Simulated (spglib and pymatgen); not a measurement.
Zr$_{3}$O in R32

Space group R32, hexagonal axes (No. 155); a = b = 5.6533 Å, c = 31.1687 Å, α = β = 90.00°, γ = 120.00°

| atom | site | symmetry | x | y | z |
|---|---|---|---|---|---|
| Zr | 9e | .2 | 0.6603 | 0.6603 | 0.5000 |
| Zr | 18f | 1 | 0.3323 | 0.3252 | 0.0831 |
| Zr | 9d | .2 | 0.0000 | 0.3421 | 0.0000 |
| O | 6c | 3. | 0.0000 | 0.0000 | 0.2915 |
| O | 6c | 3. | 0.0000 | 0.0000 | 0.1252 |

Problem. Expand the sites to the full conventional cell.

Solution. 48 atoms, in fractional coordinates:

```tsv
atom	x	y	z
Zr	0.0000	0.3397	0.5000
Zr	0.0064	0.3333	0.8333
Zr	0.3270	0.9936	0.8333
Zr	0.3333	0.0064	0.1667
Zr	0.3397	0.0000	0.5000
Zr	0.6603	0.6603	0.5000
Zr	0.6667	0.6730	0.8333
Zr	0.6730	0.6667	0.1667
Zr	0.9936	0.3270	0.1667
Zr	0.0010	0.6596	0.5836
Zr	0.0071	0.6748	0.9169
Zr	0.0081	0.6738	0.7498
Zr	0.3252	0.3323	0.9169
Zr	0.3262	0.3344	0.7498
Zr	0.3323	0.3252	0.0831
Zr	0.3344	0.3262	0.2502
Zr	0.3404	0.3415	0.5836
Zr	0.3415	0.3404	0.4164
Zr	0.6585	0.9990	0.5836
Zr	0.6596	0.0010	0.4164
Zr	0.6656	0.9919	0.7498
Zr	0.6677	0.9929	0.9169
Zr	0.6738	0.0081	0.2502
Zr	0.6748	0.0071	0.0831
Zr	0.9919	0.6656	0.2502
Zr	0.9929	0.6677	0.0831
Zr	0.9990	0.6585	0.4164
Zr	0.0000	0.3421	0.0000
Zr	0.0088	0.3333	0.3333
Zr	0.3246	0.9912	0.3333
Zr	0.3333	0.0088	0.6667
Zr	0.3421	0.0000	0.0000
Zr	0.6579	0.6579	0.0000
Zr	0.6667	0.6754	0.3333
Zr	0.6754	0.6667	0.6667
Zr	0.9912	0.3246	0.6667
O	0.0000	0.0000	0.2915
O	0.0000	0.0000	0.7085
O	0.3333	0.6667	0.3752
O	0.3333	0.6667	0.9582
O	0.6667	0.3333	0.0418
O	0.6667	0.3333	0.6248
O	0.0000	0.0000	0.1252
O	0.0000	0.0000	0.8748
O	0.3333	0.6667	0.5415
O	0.3333	0.6667	0.7919
O	0.6667	0.3333	0.2081
O	0.6667	0.3333	0.4585
```

Structure: Materials Project mp-561418, relaxed with DFT. (spglib and pymatgen; tolerance 0.01 Å.)
